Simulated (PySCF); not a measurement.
Gas-phase reaction: InH + 2 InCl₃ + 2 H ⇌ 3 InHCl₂

Energies from PySCF, thermal terms from the rigid-rotor harmonic-oscillator model, ideal gas at 1 bar. † marks an energy on the PBE0/def2-TZVP geometry and frequencies. MP2 and CCSD(T) freeze the core. Open shells (unrestricted): H (multiplicity 2); the rest are closed-shell singlets. B3LYP is the form with VWN-RPA correlation. In: scalar-relativistic def2 core potential, no spin-orbit coupling. InH, InHCl₂: computed as isolated molecules; such fragments, hydroxides, amides, oligomers or adducts are transient or little studied in the gas. MP2 isn't extrapolated to the basis-set limit; its ΔH°(298 K) is -446.6 kJ in def2-SVP and -465.4 kJ in def2-TZVPP. CCSD(T) isn't extrapolated to the basis-set limit; its ΔH°(298 K) is -457.5 kJ in def2-SVP and -490.1 kJ in def2-TZVPP. The harmonic model lacks anharmonicity and excited electronic states, which grow with temperature; levels with a mode under 35 cm⁻¹ are left out. Soft modes under 120 cm⁻¹ make the harmonic entropy rough for InCl₃, InHCl₂.

```json
[
 {"level": "B3LYP/def2-TZVP†", "ΔE electronic, kJ": "-510", "ΔH°(298 K), kJ": "-484", "ΔS°(298 K), J/K": "-179", "ΔG°(1000 K), kJ": "-296"},
 {"level": "CCSD(T)/def2-TZVPP†", "ΔE electronic, kJ": "-516", "ΔH°(298 K), kJ": "-490", "ΔS°(298 K), J/K": "-179", "ΔG°(1000 K), kJ": "-302"},
 {"level": "HF/def2-TZVP†", "ΔE electronic, kJ": "-412", "ΔH°(298 K), kJ": "-386", "ΔS°(298 K), J/K": "-179", "ΔG°(1000 K), kJ": "-199"},
 {"level": "MP2/def2-SVP†", "ΔE electronic, kJ": "-473", "ΔH°(298 K), kJ": "-447", "ΔS°(298 K), J/K": "-179", "ΔG°(1000 K), kJ": "-259"},
 {"level": "PBE0/def2-SVP†", "ΔE electronic, kJ": "-502", "ΔH°(298 K), kJ": "-476", "ΔS°(298 K), J/K": "-179", "ΔG°(1000 K), kJ": "-288"},
 {"level": "LDA/def2-TZVP†", "ΔE electronic, kJ": "-578", "ΔH°(298 K), kJ": "-552", "ΔS°(298 K), J/K": "-179", "ΔG°(1000 K), kJ": "-364"},
 {"level": "ωB97X-V/def2-TZVP†", "ΔE electronic, kJ": "-532", "ΔH°(298 K), kJ": "-506", "ΔS°(298 K), J/K": "-179", "ΔG°(1000 K), kJ": "-319"}
]
```
ΔH° is lowest at LDA/def2-TZVP† and highest at HF/def2-TZVP†. No reference value is set beside these.
